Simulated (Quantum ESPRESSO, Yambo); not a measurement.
# SrGaGeH: DFT and GW levels

```xyz
4
Lattice="4.2018 0.0000 0.0000 -2.1009 3.6389 0.0000 0.0000 0.0000 4.8476" Properties=species:S:1:pos:R:3 pbc="T T T"
H      2.1009     1.2130     4.4380
Ga     2.1009     1.2130     2.6944
Ge     0.0000     0.0000     2.1129
Sr     0.0000     2.4259     4.8399
```

Cell and atoms were relaxed with PBEsol from Materials Project entry mp-978847, within its symmetry.

Starting point: PBE (stringent potentials; Quantum ESPRESSO, PseudoDojo norm-conserving, 124 Ry, scalar-relativistic). G0W0 in Yambo: 3×3×2 Γ-centred k mesh, bands 9 to 343 and a 15 Ry block in the screening, 343 bands in G with the Bruneval-Gonze terminator, plasmon pole fitted at 27.2 eV.

```json
{
  "PBE gap along the band path": "0.48 eV",
  "PBE gap between the mesh's edge points (A → A)": "0.51 eV",
  "G0W0 gap between the same points": "1.10 eV"
}
```

| k point | band | E PBE (eV) | E QP (eV) | shift (eV) | Z |
|---|---|---|---|---|---|
| Γ | VB | -0.73 | -1.23 | -0.51 | 0.79 |
| Γ | CB | 0.70 | 0.62 | -0.07 | 0.79 |
| A | VB | 0.00 | -0.56 | -0.56 | 0.79 |
| A | CB | 0.51 | 0.54 | 0.03 | 0.79 |
| K | VB | -0.87 | -1.38 | -0.51 | 0.79 |
| K | CB | 0.81 | 0.66 | -0.16 | 0.80 |
| H | VB | -1.44 | -2.06 | -0.62 | 0.79 |
| H | CB | 2.47 | 2.32 | -0.15 | 0.80 |

Energies count from the PBE valence-band maximum.

Nearest settings tried, and what they do to the gap: 185 bands in G: -3 meV; 185 bands in W, 185 bands in G: +43 meV; 9 Ry block (237 vectors against 479): -6 meV. Not varied: mesh. So the settings aren't converged at that level. The k mesh is coarse.

Spin-orbit splittings are left out.
